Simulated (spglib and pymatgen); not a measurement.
Film: AgI2, P-4m2 (No. 115), a = b = 4.2857 Å, c = 6.3548 Å, α = β = γ = 90.00°.

Substrate: TiO2, P4₂/mnm (No. 136), a = b = 4.5998 Å, c = 2.9592 Å, α = β = γ = 90.00°; face (100).

Question: Find a small coincidence cell for low-index faces of AgI2 on TiO2 (100), and its misfit.

Answer: This is not unique; one that fits is lattice matching after Zur and McGill, cells up to 250 Å², about 3 % in length and 1 % in angle, strain as put on the film; geometry alone, chemistry at the interface ignored.

| film face | film meshes | substrate meshes | area (Å²) | side 1 (Å) | side 2 (Å) | angle (°) | strain 1 (%) | strain 2 (%) |
|---|---|---|---|---|---|---|---|---|
| (001) | 3 | 4 | 54.4 | 5.92 | 9.66 | 72.2 | -2.4 | +0.8 |
| (100) | none | – | – | – | – | – | – | – |
| (110) | 5 | 14 | 190.6 | 5.92 | 32.20 | 90.0 | -2.4 | +1.3 |
| (101) | none | – | – | – | – | – | – | – |

TiO2: The structure is the DFT-relaxed one (GGA, GGA+U or r2SCAN) of Materials Project entry mp-2657.

Structure: Materials Project mp-33154, relaxed with DFT. By spglib and pymatgen, symprec 0.01 Å.
